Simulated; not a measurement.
System: SiF$_{3}$ (charge +1, singlet). 
Structure (B3LYP-D3(BJ)/def2-TZVP minimum search):
```xyz
4

F      1.5222    -0.0245     0.0267
Si     0.0000     0.0000     0.0000
F     -0.7399     1.3307    -0.0084
F     -0.7822    -1.3062    -0.0183
```
Charge +1, spin multiplicity 1.

Basis-set convergence of Hartree-Fock and CCSD(T) correlation energies (hartree) with the program. Valence correlation only, unless marked. Spin-orbit coupling is left out. No relativistic terms.

```
basis            functions       E(HF)  E(corr, CCSD(T))
---------------  ---------  ----------  ----------------
aug-cc-pV(D+d)Z        101  -587.11250          -0.70554
aug-cc-pV(T+d)Z        193           …                 …
```

Q: What belongs in the gaps?

A: 
- aug-cc-pV(T+d)Z, E(HF): -587.23146
- aug-cc-pV(T+d)Z, E(corr, CCSD(T)): -0.88499
